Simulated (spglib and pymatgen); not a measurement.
## Tb$_{5}$CoSb$_{2}$ in Pnma

Space group Pnma (No. 62); a = 12.215 Å, b = 8.769 Å, c = 7.945 Å, α = β = γ = 90.00°

```tsv
atom	site	symmetry	x	y	z
Tb	4c	.m.	0.2023	0.2500	0.8462
Tb	4c	.m.	0.0022	0.7500	0.4528
Tb	4c	.m.	0.3065	0.2500	0.3775
Tb	8d	1	0.0647	0.0359	0.1781
Co	4c	.m.	0.0100	0.7500	0.0651
Sb	8d	1	0.3274	0.0078	0.0710
```

The cell is strained by +2 % along [110]; perpendicular directions and fractional coordinates are kept.

**Question.** What space group results, and how do the sites split?

**Answer.** Monoclinic, point group 2/m (order 4, from 8), Pearson symbol mP32. Geometry alone; nothing is said of energy. Sites in one of the equivalent settings:

Space group P2₁/c (No. 14); a = 8.8287 Å, b = 7.9446 Å, c = 12.3765 Å, α = γ = 90.00°, β = 91.07°

| atom | site | symmetry | x | y | z |
|---|---|---|---|---|---|
| Tb | 4e | 1 | 0.2500 | 0.3462 | 0.2977 |
| Tb | 4e | 1 | 0.2500 | 0.4528 | 0.0022 |
| Tb | 4e | 1 | 0.2500 | 0.8775 | 0.1935 |
| Tb | 4e | 1 | 0.0359 | 0.6781 | 0.4353 |
| Tb | 4e | 1 | 0.5359 | 0.1781 | 0.0647 |
| Co | 4e | 1 | 0.2500 | 0.0651 | 0.0100 |
| Sb | 4e | 1 | 0.0078 | 0.5710 | 0.1726 |
| Sb | 4e | 1 | 0.5078 | 0.0710 | 0.3274 |

Structure: Materials Project mp-510592, relaxed with DFT. Analysis: spglib and pymatgen, 0.01 Å.
